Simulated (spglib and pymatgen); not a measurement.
Space group Pnma (No. 62); a = 9.7908 Å, b = 7.4126 Å, c = 13.0270 Å, α = β = γ = 90.00°

```tsv
atom	site	symmetry	x	y	z
Cs	4c	.m.	0.3634	0.2500	0.4051
Cs	4c	.m.	0.0185	0.2500	0.6750
Zn	4c	.m.	0.2662	0.2500	0.0784
Cl	4c	.m.	0.4961	0.2500	0.0950
Cl	4c	.m.	0.1844	0.2500	0.9149
Cl	8d	1	0.1781	0.0009	0.1536
```

Primitive lattice vectors (Å):
```
 9.7908   0.0000   0.0000
 0.0000   7.4126   0.0000
 0.0000   0.0000  13.0270
```

### Question
Compute the reciprocal basis b1, b2, b3 (a_i·b_j = 2π δ_ij).

### Answer
rows in 1/Å:
```
0.6417  0.0000  0.0000
0.0000  0.8476  0.0000
0.0000  0.0000  0.4823
```

Zone volume 0.2624 Å⁻³.

### Question
How many irreducible k-points remain of a Γ-centred 6×6×4 mesh, with time reversal?

### Answer
48 of 144.

The structure is the DFT-relaxed one (GGA, GGA+U or r2SCAN) of Materials Project entry mp-540578. Analysis: spglib and pymatgen, 0.01 Å.
